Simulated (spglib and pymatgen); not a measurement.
**LaNd3 in Pm-3m**

Space group Pm-3m (No. 221); a = 5.2380 Å, b = 5.2380 Å, c = 5.2380 Å, α = 90.00°, β = 90.00°, γ = 90.00°

| atom | site | symmetry | x | y | z |
|---|---|---|---|---|---|
| La | 1a | m-3m | 0.0000 | 0.0000 | 0.0000 |
| Nd | 3c | 4/mm.m | 0.0000 | 0.5000 | 0.5000 |

In a 2×2×2 supercell of the conventional cell, repeated periodically, the Nd atom at (0.0000, 0.5000, 0.5000) of the first cell is replaced by Sc; no atom relaxes.

Q: What space group results, and how do the sites split?

A: Tetragonal, point group 4/mmm (order 16, from 48), Pearson symbol tP32. Geometry alone; nothing is said of energy. Sites in one of the equivalent settings:

Space group P4/mmm (No. 123); a = b = c = 10.476 Å, α = β = γ = 90.00°

```tsv
atom	site	symmetry	x	y	z
La	4j	m.2m	0.2500	0.2500	0.0000
La	4k	m.2m	0.2500	0.2500	0.5000
Sc	1a	4/mmm	0.0000	0.0000	0.0000
Nd	2f	mmm.	0.0000	0.5000	0.0000
Nd	1c	4/mmm	0.5000	0.5000	0.0000
Nd	1b	4/mmm	0.0000	0.0000	0.5000
Nd	2e	mmm.	0.0000	0.5000	0.5000
Nd	1d	4/mmm	0.5000	0.5000	0.5000
Nd	8s	.m.	0.0000	0.2500	0.2500
Nd	8t	.m.	0.2500	0.5000	0.2500
```

Structure: Materials Project mp-1185074, relaxed with DFT. Analysis: spglib and pymatgen, 0.01 Å.
